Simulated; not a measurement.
# S on Pt(111): change of the work function, part 4 of 4

Aim: the work function of Pt(111) at several coverages of S (fcc site), and the dipole that each adsorbate carries.

Plane-wave DFT, PBE, built-in PAW (set soft_1); PAW set soft_1.

So far, work function, upper face (eV): step 2 (the clean slab) 5.70; step 3 (37 atoms, coverage 0.111 ML, cell 3x3) 5.40; step 4 (17 atoms, coverage 0.25 ML, cell 2x2) 5.02; step 5 (18 atoms, coverage 0.5 ML, cell 2x2) 4.68.

**6. The covered slab, k-mesh 12×12×1, coverage 1 ML**

System of this step: Pt4S (S/Pt(111)). The cell holds 5 atoms: 4 Pt and 1 S. Cell: a = 2.772 Å, b = 2.772 Å, c = 26.802 Å, α = 90.0°, β = 90.0°, γ = 60.0°. Vacuum lies along c.

Another coverage, to see how the dipoles act on each other as their distance changes.

Input file input.yaml:

```yaml
crystal:
  lattice:
    - [2.7718585823, 0.0, 0.0]
    - [1.3859292911, 2.4004999479, 0.0]
    - [0.0, 0.0, 26.8024735154]
  atoms:
    - { symbol: Pt, position: [0.0, 0.0, 0.3357899037] }
    - { symbol: Pt, position: [0.3333333333, 0.3333333333, 0.4202303586] }
    - { symbol: Pt, position: [0.6666666667, 0.6666666667, 0.5062851027] }
    - { symbol: Pt, position: [0.0, 0.0, 0.5934120285] }
    - { symbol: S, position: [0.3333333333, 0.3333333333, 0.6642100963] }
kpoints:
  mp_grid: { grid: [12, 12, 1] }
hamiltonian:
  xc: pbe
  pseudopotentials: { kind: paw, paw: { folder: soft_1 } }
scf:
  occupations: { method: fermi_dirac, width: 0.1 }
  convergence: { dr2_threshold: 1.0e-08 }
efield:
  axis: 3
  dipole_correction: true
  ramp_position: 0.97
  ramp_width: 0.06
relax:
  f_tol: 0.02
  max_steps: 60
  constraints: [{ sites: [0, 1] }]
output:
  write_potential: true
  write_density: true
  volumetric_format: npy
```

Started as:

```sh
$ dft run input.yaml --threads 4 --pin off --max-ram 16384MiB --backend cpu --events-out ev --progress --plain --runs-dir out
```

Numbers of over 12 decimals in the logs are rounded to 6 here.

The log of the run:

```text
[...]
Crystal: 5 atoms, lattice volume = 178.340 Å³
Basis set: ecut = 420 eV, 3497 PW (Γ), exchange–correlation on 40×40×360 points (8 copies of the dense FFT grid, shifted against one another)
Bands: 47, of which v1, the nominal top of the filled ones, is band 39 counted from 1 (38 counted from 0)
Symmetry: 6 space group operations
[...]
--- Relaxed structure (3 steps of the walk, 3 accepted, 0 SCFs on fresh bases) ---
  F+E_penalty+E_count = -50999.50712317 eV   max|allowed force component| = 5.912e-3 eV/Å
  atoms:
[...]
- { symbol: Pt, position: [0.333333, 0.333333, 0.420230] }
    - { symbol: Pt, position: [0.666667, 0.666667, 0.507223] }
[...]
- { symbol: S, position: [0.333333, 0.333333, 0.665935] }
[key lines of the parts left out:]
SCF converged after 10 iterations
Free energy (F): -50999.507123 eV
Fermi energy:    5.844827 eV
Dipole field:    D = 0.043547 V/Å  (p = 0.042918 e·Å, saw-weighted, corrected)
Work function:   Φ+ = 4.5320 eV   Φ− = 5.6992 eV
```

The job ended after 16 s (4 threads of Arm Neoverse V1, shared host; peak memory 0.52 GiB).

Relaxation path:

```csv
step,energy less that of the first step (eV),largest force component (eV/Å)
1,0.0000,0.1059
2,-0.0004,0.0819
3,-0.0034,0.0059
```

Forces are held to the 6 operations that the run works with; a distortion that breaks them can't arise in this run.

The atoms that moved most (Å):

```
atom     dx     dy     dz  length
 Pt4  0.000  0.000  0.046   0.046
  S5  0.000  0.000  0.046   0.046
 Pt3  0.000  0.000  0.025   0.025
```

Final coordinates:

```
Pt S
1.0
     2.77186    0.00000    0.00000
     1.38593    2.40050    0.00000
     0.00000    0.00000   26.80247
Pt S
4 1
Direct
  0.00000 0.00000 0.33579
  0.33333 0.33333 0.42023
  0.66667 0.66667 0.50722
  0.00000 0.00000 0.59514
  0.33333 0.33333 0.66593
```

Running mean over 2.263 Å of the planar mean; the ramp of the sawtooth is left out. The electron's electrostatic potential energy less the Fermi level by z:

z (Å), electron's electrostatic potential energy less the Fermi level (eV) and a bar from the least value:
```
        4        5.7 ##############################
        5        5.7 ##############################
        6        5.6 ##############################
        7        4.6 ############################
        8       -4.9 #############
        9      -11.5 ###
       10      -11.9 ##
       11      -12.0 ##
       12      -11.5 ###
       13      -11.6 ##
       14      -11.8 ##
       15      -11.4 ###
       16      -13.1 
       17      -12.7 #
       18       -6.6 ##########
       19       -0.7 ####################
       20        4.2 ############################
       21        4.5 ############################
       22        4.5 ############################
       23        4.5 ############################
```

The relaxation took 3 steps and lowered the energy by 0.0034 eV; the largest force on the free atoms ends at 0.0059 eV/Å.

The covered face has 4.53 eV, -1.17 eV against the clean one; the bare back face has moved by +0.03 eV, a measure of how thin the slab is.

**7. Work function against coverage**

This step: plane-wave DFT, PBE, built-in PAW (set soft_1); work function against coverage; PAW set soft_1.

The runs are now put side by side.

This step gave:

```
work function of the clean face     : 5.704 eV
largest change of the work function : -1.172 eV
```

The work function of the covered face by coverage:

```
coverage (adsorbates/nm²)  work function of the covered face (eV)
                     0.00                                    5.70
                     1.67                                    5.40
                     3.76                                    5.02
                     7.51                                    4.68
                    15.03                                    4.53
```

The dipole per adsorbate comes from the change of the cell's dipole. Coverage, by row:

```
coverage (1/nm²)  coverage (ML)  work function (eV)  change (eV)  dipole per adsorbate, positive end outwards (debye)  mean height of the added atoms over the highest substrate atom (Å)
            1.67         0.1111               5.405      -0.2991                                                0.482                                                                1.51
           3.757           0.25               5.023      -0.6805                                                0.489                                                                1.56
           7.514            0.5                4.68       -1.023                                                 0.37                                                               1.602
           15.03              1               4.532       -1.172                                                0.212                                                               1.897
```

**8. What came out**

| Property | Result |
| --- | --- |
| work function of the clean face | 5.70 eV |
| work function at 0.11 ML | 5.40 eV |
| work function at 0.25 ML | 5.02 eV |
| work function at 0.5 ML | 4.68 eV |
| work function at 1 ML | 4.53 eV |
| dipole per adsorbate at 0.11 ML, positive end outwards | 0.48 D |

In words: S lowers the work function of Pt(111) at the lowest coverage, by 0.30 eV: the adsorbate layer has its positive end outwards. The dipole per adsorbate falls from 0.48 to 0.21 D as the layer fills. Neighbouring dipoles depolarise each other, and heights and bonding change with coverage too. An electronegative adsorbate that lowers the work function shows that charge transfer alone doesn't fix the sign: the pushed-back electron tail of the metal and the adsorbate's own polarisation count too. At the highest coverage the adsorbates are pressed to about 2.8 Å, closer than unbonded atoms of this kind usually come, so a real layer may not reach it. The slab has 4 layers, at the tabulated experimental lattice constant, one starting site was run, and quantum-size effects of a slab this thin can reach one or two tenths of an eV.

[Logs are printed without paths, hosts, clocks, repeated set-up lines and the standing remarks that a program may print on its own settings, such as how far it seeks lower states.]

[Hosts, paths, dates, database ids (printed as entryN), source tags and the programs' standing remarks are cut or masked in the printed files.]

[Maps of the electrostatic potential energy from the program leave out the sawtooth potential of an applied field or a dipole correction, so their vacuum need not be flat; planar profiles and work functions include it.]
